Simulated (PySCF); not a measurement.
Homolysis of single bonds, series SiH2Cl-X. Isolated molecules, 0 K electronic values unless said otherwise. One relaxed conformer stands for each flexible species; it need not be the lowest. Strings in code marks are SMILES.

Computed with B3LYP-D3(BJ)/def2-TZVP in PySCF 2.14.0. B3LYP has the VWN-RPA correlation part, as in Gaussian. 

```csv
species,dipole moment (D),highest occupied spin orbital (eV)
radical fragment (`[SiH3]`),0.08,-6.11
radical fragment (`[SiH2]Cl`),1.19,-6.29
radical fragment (`[F]`),0.00,-12.17
whole molecule (`Br[SiH2]Cl`),1.18,–
radical fragment (`[Br]`),0.00,-8.51
whole molecule (`[SiH2](Cl)O` (H–O–Si–Cl torsion 60°)),–,–
whole molecule (`C#C[SiH2]Cl`),1.61,–
radical fragment (`[BH2]`),0.49,-5.87
```
